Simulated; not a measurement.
# A self-consistent single point of LiMg3 (P6_3/mmc, 8 atoms in the cell) with the unnamed code

Level of theory: PBEsol, PAW files made with PBE (plane waves; the unnamed code).

Input as run:

Input for a build of the unnamed code from before 0.2:
```yaml
crystal:
  lattice:
    - [6.27104000, 0.00000000, 0.00000000]
    - [-3.13552000, 5.43088000, 0.00000000]
    - [0.00000000, 0.00000000, 5.06495000]
  atoms:
    - { symbol: Li, position_ang: [3.13552314, 1.81029152, 3.79871250] }
    - { symbol: Li, position_ang: [-0.00000314, 3.62058848, 1.26623750] }
    - { symbol: Mg, position_ang: [0.00000000, 1.81798708, 3.79871250] }
    - { symbol: Mg, position_ang: [3.13552000, 3.61289292, 1.26623750] }
    - { symbol: Mg, position_ang: [4.69661702, 0.90899354, 1.26623750] }
    - { symbol: Mg, position_ang: [-1.56109702, 4.52188646, 3.79871250] }
    - { symbol: Mg, position_ang: [1.56109702, 4.52188646, 3.79871250] }
    - { symbol: Mg, position_ang: [1.57442298, 0.90899354, 1.26623750] }
kpoints:
  mp_grid:
    grid: [5, 5, 5]
hamiltonian:
  xc: pbesol
  pseudopotentials:
    paw: { folder: ./paw }
    kind: paw
scf:
  occupations:
    method: fermi_dirac
    width: 0.136
output:
  forces: true
  eigenvalues: true
  stress: true
```

Output (repeated stretches shortened):

```
WARN the atoms were moved onto the symmetric positions of the space group found under crystal.symmetry.tolerance 1.0e-5 (fractional …
WARN basis.ecutwfc = 420 eV, the default
WARN dft: RAYON_NUM_THREADS=1 ignored (pool sized by the plan → 1); use --threads N
scf.n_bands auto-derived: 42 (N_el = 66.0; filled up to band 33; 41 by the electrons, moments and atoms)
Pseudopotentials: kind: paw
Pseudopotential: Li, paw, valence charge 3
Pseudopotential: Mg, paw, valence charge 10
Crystal: 8 atoms, lattice volume = 172.498 Å³
Basis set: ecut = 420 eV, 3389 PW (Γ), exchange–correlation on 90×90×72 points (8 copies of the dense FFT grid, shifted against one another)
Bands: 42, of which v1, the nominal top of the filled ones, is band 33 counted from 1 (32 counted from 0)
Symmetry: 24 space group operations
Space group: P63/mmc (ITA 194), of the structure as read, at distance tolerance 5.6e-5 Å
k-points: 15 of 125
PAW frozen core: Mg, regenerated for the run's functional, and the local potential with it
Initial density: superposition of atomic densities (chi_scale 0.1, normalization cell, long waves kept (reshape's long-wave potential 0.00 eV rms))
Initial wavefunctions: pseudopotential atomic-orbital guess
Eigensolver: davidson
Functional: x = pbesol(κ = 0.804, μ = 0.12345679012345678), c = pbesol(β = 0.046)
SCF iter   1: F=—  HF=-11879.104158 eV  |F-HF|=—  |Δ(HF+E_count)|=         —  Δρ=1.57e-2  dr2=1.13e0  ethr=3.10e-3  ⟨swp⟩=10.2  Hψ=3085  notcnv=0  defer=2
all-band conjugate gradients solve this SCF's bands
preconditioner: auto → Kerker (q_TF=auto, 2.325 Å⁻¹)
SCF iter   2: F=—  HF=-11878.910466 eV  |F-HF|=—  |Δ(HF+E_count)|=   1.94e-1  Δρ=1.11e-2  dr2=5.81e-1  ethr=1.72e-3  ⟨swp⟩=2.0  Hψ=848  notcnv=0
SCF iter   3: F=—  HF=-11878.703454 eV  |F-HF|=—  |Δ(HF+E_count)|=   2.07e-1  Δρ=2.38e-3  dr2=2.85e-2  ethr=8.81e-4  ⟨swp⟩=2.4  Hψ=858  notcnv=0
SCF iter   4: F=—  HF=-11878.693277 eV  |F-HF|=—  |Δ(HF+E_count)|=   1.02e-2  Δρ=6.19e-4  dr2=1.02e-3  ethr=4.33e-5  ⟨swp⟩=2.0  Hψ=745  notcnv=0
SCF iter   5: F=—  HF=-11878.693233 eV  |F-HF|=—  |Δ(HF+E_count)|=   4.42e-5  Δρ=2.04e-4  dr2=1.23e-4  ethr=1.54e-6  ⟨swp⟩=2.1  Hψ=1005  notcnv=0
SCF iter   6: F=—  HF=-11878.693211 eV  |F-HF|=—  |Δ(HF+E_count)|=   2.22e-5  Δρ=2.76e-5  dr2=3.05e-6  ethr=1.86e-7  ⟨swp⟩=2.1  Hψ=1034  notcnv=0
SCF iter   7: F=—  HF=-11878.693139 eV  |F-HF|=—  |Δ(HF+E_count)|=   7.13e-5  Δρ=5.29e-6  dr2=5.84e-8  ethr=1.52e-10  ⟨swp⟩=6.0  Hψ=3380  notcnv=0
SCF iter   8: F=-11878.693139 eV  HF=-11878.693139 eV  |F-HF|=9.48e-10  |Δ(HF+E_count)|=   2.10e-9  Δρ=1.09e-6  dr2=3.16e-9  ethr=8.86e-11  ⟨swp⟩=1.3  Hψ=1739  notcnv=0
SCF 1 converged in 8 iterations: F = -11878.693139 eV  dr2 = 3.16e-9
SCF converged after 8 iterations
Free energy (F): -11878.693139 eV
Harris-Foulkes:  -11878.693139 eV  (|F-HF|=9.48e-10)
Internal energy: -11878.522644 eV  (E = F + TS)
E sigma→0 (E₀):  -11878.607891 eV
Entropy (-TS):   -0.170496 eV (-21.312 meV/atom)
Fermi energy:    4.606386 eV
--- Per-component energies (eV) ---
  E_band       = -2345.531278
  E_kinetic    = 446.902735
  E_local      = -10922.996118  (includes V_loc(G=0)·N_el)
  E_nonlocal   = 1136.834848
  E_hartree    = 3751.951567
  E_xc         = -170.756190
  E_vxc        = -221.316188  (∫ρ·V_xc dr)
  E_paw        = -1785.328524  (= ΣΔE_a)
  E_vpaw       = -288.858493  (= ΣTr[D̂ρ^β])
  E_aug_tail   = -0.000423  (compensation charges beyond the density's cutoff)
  E_ewald      = -4335.483712
  E_core_change = 0.353174  (= ΣΔE_core)
  E_smearing   = -0.170496  (= −TS)
  E_closure    = 0.000000  (closes the sum)
  Σ components = -11878.693139   (vs F -11878.693139, Δ=0.00e0)
--- Forces (eV/Å), atoms counted from 1 ---
  atom   1  Li    -0.00000000     0.00000000     0.00000000
  atom   2  Li     0.00000000    -0.00000000     0.00000000
  atom   3  Mg    -0.00000000     0.07665832     0.00000000
  atom   4  Mg    -0.00000000    -0.07665832     0.00000000
  atom   5  Mg    -0.06638805     0.03832916     0.00000000
  atom   6  Mg     0.06638805    -0.03832916     0.00000000
  atom   7  Mg    -0.06638805    -0.03832916     0.00000000
  atom   8  Mg     0.06638805     0.03832916     0.00000000
  max |Σ_I F_I| component: 4.86e-17 eV/Å
--- Stress (GPa, compression-positive) ---
        0.197409       0.000000       0.000000
       -0.000000       0.197409       0.000000
        0.000000       0.000000      -0.598815
  P = ⅓ Tr σ = -0.0680 GPa (-0.680 kbar)
  The stress holds the Pulay correction. Without it, at fixed plane waves, as pw.x and ABINIT print it: P = -0.0721 GPa
--- Band table (eV; the first three rows and the last of 15) ---
  k-point 0: bands = ["-70.8778", "-70.8752", "-70.8752", "-70.8751", "-70.8739", "-70.8739", "-40.9933", "-40.9932", "-37.8363", "-37.8317", "-37.8300", "-37.8254", "-37.8254", "-37.8239", "-37.8239", "-37.8218", "-37.8218", "-37.8162", "-37.8082", [...]
  k-point 1: bands = ["-70.8775", "-70.8753", "-70.8751", "-70.8751", "-70.8740", "-70.8740", "-40.9933", "-40.9932", "-37.8361", "-37.8333", "-37.8286", "-37.8286", "-37.8264", "-37.8256", "-37.8256", "-37.8171", "-37.8171", "-37.8153", "-37.8083", [...]
  k-point 2: bands = ["-70.8769", "-70.8760", "-70.8748", "-70.8748", "-70.8743", "-70.8743", "-40.9933", "-40.9932", "-37.8355", "-37.8346", "-37.8301", "-37.8301", "-37.8287", "-37.8287", "-37.8198", "-37.8128", "-37.8122", "-37.8116", "-37.8116", [...]
  k-point 14: bands = ["-70.8760", "-70.8757", "-70.8754", "-70.8750", "-70.8746", "-70.8744", "-40.9933", "-40.9933", "-37.8299", "-37.8290", "-37.8269", "-37.8257", "-37.8252", "-37.8244", "-37.8190", "-37.8186", "-37.8168", "-37.8167", [...]
```

The run converged in 8 iterations.

The starting cell comes from a database of computed structures (which also holds hypothetical and non-ambient phases and stackings), without a prior relaxation at this level. The unnamed code's pressure includes its estimate of the finite-basis (Pulay) stress.
